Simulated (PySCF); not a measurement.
A structure optimised at PBE-D3(BJ)/def2-SVP, used in a PySCF frequency run:

```xyz
6

W      0.1370     0.0620    -0.0827
O      1.4140     0.4737    -1.1483
S      0.9670    -0.5264     1.8127
Cl    -1.2761     1.8372     0.1950
S     -0.8630    -1.8077    -1.0687
H     -1.4223    -2.2684     0.0901
```
Charge 0, spin multiplicity 1.

Task: Write its SMILES and formula.

Result: [O]=[W](=[S])([SH])[Cl], ClHOS2W

Task: What are its rotational constants (standard atomic weights)?

Result: 1.6906, 1.4408, 1.0872 GHz
